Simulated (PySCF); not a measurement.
Gas-phase reaction: 4 SiHCl₂ + 2 Cl + C₃H₈ ⇌ 3 CH₃SiHCl₂ + SiCl₄

Computed with PySCF (xtb for GFN2) and rigid-rotor harmonic-oscillator thermochemistry at 1 bar. † marks an energy on the PBE0/def2-TZVP geometry and frequencies; other levels use their own. CCSD(T) freezes the core. Open shells (unrestricted): SiHCl₂ (multiplicity 2), Cl (multiplicity 2, electronic degeneracy 6); the rest are closed-shell singlets. GFN2 has no spin-polarisation term. Spin-orbit splitting is ignored; it lowers the true energy and changes the entropy of Cl. SiHCl₂: computed as isolated molecules; such fragments, hydroxides, amides, oligomers or adducts are transient or little studied in the gas. CCSD(T) isn't extrapolated to the basis-set limit; its ΔH°(298 K) is -1260.4 kJ in def2-SVP and -1346.0 kJ in def2-TZVPP. The harmonic model lacks anharmonicity and excited electronic states, which grow with temperature; levels with a mode under 35 cm⁻¹ are left out. Internal rotation in C₃H₈, CH₃SiHCl₂ is treated as a harmonic vibration of one conformer, which makes the entropy rough.

ΔH° and ΔS° at 298 K: BLYP/def2-TZVP† -1217 kJ, -471 J/K; CCSD(T)/def2-SVP† -1260 kJ, -471 J/K; GFN2-xTB -1132 kJ, -448 J/K; PBE/def2-TZVP† -1295 kJ, -471 J/K.

### Question
With the heat capacities included, give log10 K (1 bar) at 500, 1000, 1600, 1800, 2500 K from BLYP/def2-TZVP†, CCSD(T)/def2-SVP†, GFN2-xTB, PBE/def2-TZVP†.

### Answer
```
T (K)  BLYP/def2-TZVP†  CCSD(T)/def2-SVP†  GFN2-xTB  PBE/def2-TZVP†
-----  ---------------  -----------------  --------  --------------
500              102.7              107.2      95.0           110.8
1000              39.6               41.8      36.3            43.6
1600              16.2               17.6      14.6            18.7
1800              11.9               13.2      10.6            14.1
2500               2.4                3.3       1.8             4.0
```
